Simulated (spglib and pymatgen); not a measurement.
Space group P2₁/c (No. 14); a = 5.5452 Å, b = 4.6542 Å, c = 5.5636 Å, α = 90.00°, β = 112.47°, γ = 90.00°

```json
[
 {"atom": "Co", "site": "2c", "symmetry": "-1", "x": "0.0000", "y": "0.0000", "z": "0.5000"},
 {"atom": "Te", "site": "2b", "symmetry": "-1", "x": "0.5000", "y": "0.5000", "z": "0.5000"},
 {"atom": "O", "site": "4e", "symmetry": "1", "x": "0.1718", "y": "0.3178", "z": "0.3629"},
 {"atom": "O", "site": "4e", "symmetry": "1", "x": "0.6467", "y": "0.2173", "z": "0.3282"}
]
```

Task: Do the factor-group analysis of the Γ-point phonons.

Result: Point group 2/m, 12 atoms in the primitive cell, 36 modes. Γ = 6Ag + 6Bg + 12Au + 12Bu. Acoustic: Au + 2Bu. IR active: 11Au + 10Bu. Raman active: 6Ag + 6Bg. Silent: none. (Labels as in phonopy's character tables, standard setting.)

Structure: Materials Project mp-1226075, relaxed with DFT. By spglib and pymatgen, symprec 0.01 Å.
